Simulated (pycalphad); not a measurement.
Source of the numbers: pycalphad with the COST 507 light-alloy database (1999); pressure 1 atm. The database dates from 1999; later assessments differ in places, in temperatures and in the compounds included. The system is extrapolated from its subsystems; higher-order compounds may be missing. Amounts are mole fractions of atoms.

Question: Give the equilibrium state of Al-0.6256Zn-6.981Cu (wt.%) at 525 K.

Answer: FCC_A1, fraction 0.910, with 0.72 Zn, 0.25 Cu wt.%; ALCU_THETA, fraction 0.090, with no Zn, 54.0 Cu wt.%.

Question: Give the equilibrium state of Al-0.6256Zn-6.981Cu (wt.%) at 825 K.

Answer: FCC_A1, fraction 0.942, with 0.58 Zn, 5.1 Cu wt.%; LIQUID, fraction 0.058, with 1.3 Zn, 32.0 Cu wt.%.

Database names, with the compositions (at.%) that they take in these runs: ALCU_THETA: Al 67 Cu 32. FCC_A1 is fcc. An entry "none" or "no" means that the model of the phase leaves that element out.
